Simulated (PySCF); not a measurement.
Gas-phase reaction: 4 SiCl₃NH₂ + Si → Si(NH₂)₄ + 4 SiCl₃

Computed with PySCF and rigid-rotor harmonic-oscillator thermochemistry at 1 bar. † marks an energy on the PBE0/def2-TZVP geometry and frequencies; other levels use their own. 6-31G* has spherical d functions here. Open shells (unrestricted): Si (multiplicity 3, electronic degeneracy 9), SiCl₃ (multiplicity 2); the rest are closed-shell singlets. Spin-orbit splitting is ignored; it lowers the true energy and changes the entropy of Si. B3LYP is the form with VWN-RPA correlation. SiCl₃NH₂, Si(NH₂)₄: computed as isolated molecules; such fragments, hydroxides, amides, oligomers or adducts are transient or little studied in the gas. The harmonic model lacks anharmonicity and excited electronic states, which grow with temperature; levels with a mode under 35 cm⁻¹ are left out. Internal rotation in SiCl₃NH₂, Si(NH₂)₄ is treated as a harmonic vibration of one conformer, which makes the entropy rough.

ΔH° and ΔS° at 298 K: B3LYP/6-31G* 241 kJ, 16 J/K; B3LYP/def2-TZVP† 215 kJ, 9 J/K; BLYP/def2-TZVP† 180 kJ, 9 J/K; HF/6-31G* 271 kJ, 8 J/K; HF/def2-TZVP† 240 kJ, 9 J/K.

Q: With the heat capacities included, give log10 K (1 bar) at 600, 800, 1000, 1600, 1800 K from B3LYP/6-31G*, B3LYP/def2-TZVP†, BLYP/def2-TZVP†, HF/6-31G*, HF/def2-TZVP†.

A: 
```tsv
T (K)	B3LYP/6-31G*	B3LYP/def2-TZVP†	BLYP/def2-TZVP†	HF/6-31G*	HF/def2-TZVP†
600	-20.3	-18.4	-15.4	-23.4	-20.6
800	-15.2	-13.9	-11.6	-17.6	-15.5
1000	-12.1	-11.2	-9.3	-14.2	-12.4
1600	-7.7	-7.2	-6.1	-9.1	-8.0
1800	-6.8	-6.5	-5.5	-8.2	-7.2
```
